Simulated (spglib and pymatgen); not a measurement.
```cif
data_Ge4Rb4Se16Sm4
_chemical_formula_sum 'Rb4 Sm4 Ge4 Se16'
_space_group_name_H-M_alt 'P212121'
_space_group_IT_number 19
_space_group_name_Hall 'P 2ac 2ab'
_cell_length_a 6.85565
_cell_length_b 7.12174
_cell_length_c 18.12535
_cell_angle_alpha 90.000
_cell_angle_beta 90.000
_cell_angle_gamma 90.000
loop_
_space_group_symop_operation_xyz
  'x, y, z'
  '-x+1/2, -y, z+1/2'
  'x+1/2, -y+1/2, -z'
  '-x, y+1/2, -z+1/2'
loop_
_atom_site_label
_atom_site_type_symbol
_atom_site_symmetry_multiplicity
_atom_site_Wyckoff_symbol
_atom_site_fract_x
_atom_site_fract_y
_atom_site_fract_z
_atom_site_occupancy
Rb1 Rb 4 a 0.00986 0.50488 0.46854 1
Sm1 Sm 4 a 0.29270 0.47924 0.22576 1
Ge1 Ge 4 a 0.21022 0.01378 0.33629 1
Se1 Se 4 a 0.09956 0.08313 0.21485 1
Se2 Se 4 a 0.44559 0.25524 0.35805 1
Se3 Se 4 a 0.06288 0.51307 0.08484 1
Se4 Se 4 a 0.59583 0.23748 0.14908 1
```

**Question.** How many optical modes are there at Γ, of which symmetry, and which show in IR and Raman spectra?

**Answer.** Point group 222, 28 atoms in the primitive cell, 84 modes. Γ = 21A + 21B1 + 21B2 + 21B3. Acoustic: B1 + B2 + B3. IR active: 20B1 + 20B2 + 20B3. Raman active: 21A + 20B1 + 20B2 + 20B3. Silent: none. (Labels as in phonopy's character tables, standard setting.)

**Question.** Can this crystal be polar, piezoelectric or chiral, and how many independent tensor components has it?

**Answer.** 
* **Point group**: 222
* **Centre of inversion**: no
* **Chiral (Sohncke) group**: yes
* **Spontaneous polarisation**: forbidden
* **Dielectric tensor**: 3 independent; non-zero ε11, ε22, ε33
* **Piezoelectric tensor**: 3 independent; non-zero d14, d25, d36
* **Elastic tensor**: 9 independent; non-zero C11, C12, C13, C22, C23, C33, C44, C55, C66

(Cartesian frame: a along x, b in the xy plane; Voigt indices.)

The structure is the DFT-relaxed one (GGA, GGA+U or r2SCAN) of Materials Project entry mp-567873. Analysis: spglib and pymatgen, 0.01 Å.
